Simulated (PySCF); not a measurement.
Members of the series CXY, Y = chloro; each row names its spin state. Isolated molecules, 0 K electronic values unless said otherwise. One relaxed conformer stands for each flexible species; it need not be the lowest. Strings in code marks are SMILES.

Calculation: PBE-D3(BJ)/def2-TZVP // PBE0-D3(BJ)/def2-TZVP (PySCF). 

```tsv
species	dipole moment (D)	highest occupied spin orbital (eV)
X = chloro, multiplicity 3 (`Cl[C]Cl` (excited triplet))	0.49	-4.63
X = silyl, multiplicity 3 (`[SiH3][C]Cl` (lower triplet))	___	-5.10
X = boryl, multiplicity 1 (`B[C]Cl` (lower singlet))	___	–
X = boryl, multiplicity 3 (`[C](B)Cl` (excited triplet))	–	___
X = ethynyl, multiplicity 3 (`C#C[C]Cl` (triplet; the order of the spin states depends on the level))	0.68	-4.96
X = vinyl, multiplicity 3 (`[C](Cl)C=C` (triplet; the order of the spin states depends on the level; C–C–C–Cl torsion 0°))	–	-4.74
X = AlH2, multiplicity 3 (`[AlH2][C]Cl` (lower triplet))	–	-5.19
X = H, multiplicity 3 (`[CH]Cl` (triplet; the order of the spin states depends on the level))	0.76	-4.93
```

Question: Complete the blanks.

Answer: 
- X = silyl, multiplicity 3 (`[SiH3][C]Cl` (lower triplet)), dipole moment (D): 0.48
- X = boryl, multiplicity 1 (`B[C]Cl` (lower singlet)), dipole moment (D): 1.79
- X = boryl, multiplicity 3 (`[C](B)Cl` (excited triplet)), highest occupied spin orbital (eV): -5.62
